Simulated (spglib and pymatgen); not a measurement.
Space group P-1 (No. 2); a = 6.932 Å, b = 7.287 Å, c = 11.061 Å, α = 105.48°, β = 107.32°, γ = 92.97°

| atom | site | symmetry | x | y | z |
|---|---|---|---|---|---|
| Dy | 2i | 1 | 0.6455 | 0.1210 | 0.7307 |
| Dy | 2i | 1 | 0.6089 | 0.3472 | 0.2314 |
| Mo | 2i | 1 | 0.2673 | 0.1870 | 0.8661 |
| Mo | 2i | 1 | 0.2260 | 0.4078 | 0.3707 |
| Br | 2i | 1 | 0.7404 | 0.0112 | 0.4826 |
| Br | 2i | 1 | 0.8060 | 0.2835 | 0.0191 |
| O | 2i | 1 | 0.3318 | 0.2736 | 0.0415 |
| O | 2i | 1 | 0.0018 | 0.8664 | 0.2066 |
| O | 2i | 1 | 0.6227 | 0.6475 | 0.2012 |
| O | 2i | 1 | 0.6048 | 0.0201 | 0.1819 |
| O | 2i | 1 | 0.0424 | 0.6454 | 0.6740 |
| O | 2i | 1 | 0.2901 | 0.5850 | 0.2983 |
| O | 2i | 1 | 0.3272 | 0.4941 | 0.5478 |
| O | 2i | 1 | 0.3438 | 0.2039 | 0.2974 |

Task: Which reflections appear in the electron diffraction pattern down [111]?

Result: one of each Friedel pair, out to 0.58 1/Å (kinematic intensities, thin crystal, no double diffraction; above 0.5 % of the strongest):

```
hkl      g (1/Å)  d (Å)  I (%)
-------  -------  -----  -----
1 -1 0     0.194  5.148    5.6
1 1 -2     0.230  4.340    3.8
0 2 -2     0.297  3.365    5.3
2 0 -2     0.306  3.273    7.1
1 -2 1     0.310  3.223     25
2 -1 -1    0.316  3.161    100
2 1 -3     0.362  2.765     79
0 3 -3     0.446  2.243     14
1 -3 2     0.446  2.242    7.8
3 -1 -2    0.457  2.187    1.6
2 2 -4     0.461  2.170    3.5
1 3 -4     0.495  2.020     13
2 -3 1     0.496  2.016     12
3 -2 -1    0.502  1.991    0.6
3 1 -4     0.505  1.980    2.7
2 3 -5     0.581  1.720     26
```

Structure: Materials Project mp-1192462, relaxed with DFT. Analysis: spglib and pymatgen, 0.01 Å.
